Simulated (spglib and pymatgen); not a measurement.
A powder of PrPPd is hexagonal.

Simulated powder pattern, Cu Kα, λ = 1.54184 Å (kinematic, ideal powder, no thermal factors, no anomalous dispersion; the 18 strongest lines at most, above 1 %, up to 2θ = 90°):

```tsv
2θ (°)	I/Imax (%)
24.26	12
26.77	18
33.24	100
42.08	5.5
42.69	44
45.67	12
49.71	1.8
51.11	3.0
52.38	3.2
55.15	23
61.49	1.7
64.29	25
68.72	2.3
72.16	20
76.47	8.6
77.74	1.6
78.17	7.1
85.38	1.7
```

Problem. Index the lines and give the lattice centring and cell parameters.

Solution. Centring P, a = b = 4.236 Å, c = 7.946 Å, α = β = 90.00°, γ = 120.00°. Lines: 24.26° (1 0 -1 0), 26.77° (1 0 -1 1), 33.24° (1 0 -1 2), 42.08° (1 0 -1 3), 42.69° (1 1 -2 0), 45.67° (0004), 49.71° (2 0 -2 0), 51.11° (2 0 -2 1), 52.38° (1 0 -1 4), 55.15° (2 0 -2 2), 61.49° (2 0 -2 3), 64.29° (1 1 -2 4), 68.72° (2 1 -3 1), 72.16° (2 1 -3 2), 76.47° (1 0 -1 6), 77.74° (2 1 -3 3), 78.17° (3 0 -3 0), 85.38° (2 1 -3 4). The structure behind the pattern has space group P6₃/mmc (No. 194); the lines alone need not fix it.

Coordinates from mp-10867 of the Materials Project (computed, not measured). Analysis: spglib and pymatgen, 0.01 Å.
